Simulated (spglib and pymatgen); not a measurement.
```cif
data_Ce4In8Pd4
_chemical_formula_sum 'Ce4 In8 Pd4'
_space_group_name_H-M_alt 'Cmcm'
_space_group_IT_number 63
_space_group_name_Hall '-C 2c 2'
_cell_length_a 4.67354
_cell_length_b 10.63870
_cell_length_c 7.53782
_cell_angle_alpha 90.000
_cell_angle_beta 90.000
_cell_angle_gamma 90.000
loop_
_atom_site_label
_atom_site_type_symbol
_atom_site_symmetry_multiplicity
_atom_site_Wyckoff_symbol
_atom_site_fract_x
_atom_site_fract_y
_atom_site_fract_z
_atom_site_occupancy
Ce1 Ce 4 c 0.00000 0.07953 0.25000 1
In1 In 8 f 0.00000 0.36344 0.04988 1
Pd1 Pd 4 c 0.00000 0.20468 0.75000 1
```

Decompose the zone-centre vibrations into irreducible representations and say which are IR or Raman active.

Point group mmm, 8 atoms in the primitive cell, 24 modes. Γ = 4Ag + 3B1g + B2g + 4B3g + Au + 4B1u + 4B2u + 3B3u. Acoustic: B1u + B2u + B3u. IR active: 3B1u + 3B2u + 2B3u. Raman active: 4Ag + 3B1g + B2g + 4B3g. Silent: Au. (Labels as in phonopy's character tables, standard setting.)

Which tensor components does the point group allow?


```
Quantity                                                                                Value
------------------------  -------------------------------------------------------------------
Point group                                                                               mmm
Centre of inversion                                                                       yes
Chiral (Sohncke) group                                                                     no
Spontaneous polarisation                                                            forbidden
Dielectric tensor                                       3 independent; non-zero ε11, ε22, ε33
Piezoelectric tensor                                                                 all zero
Elastic tensor            9 independent; non-zero C11, C12, C13, C22, C23, C33, C44, C55, C66
```

(Cartesian frame: a along x, b in the xy plane; Voigt indices.)

Structure: Materials Project mp-21460, relaxed with DFT. By spglib and pymatgen, symprec 0.01 Å.
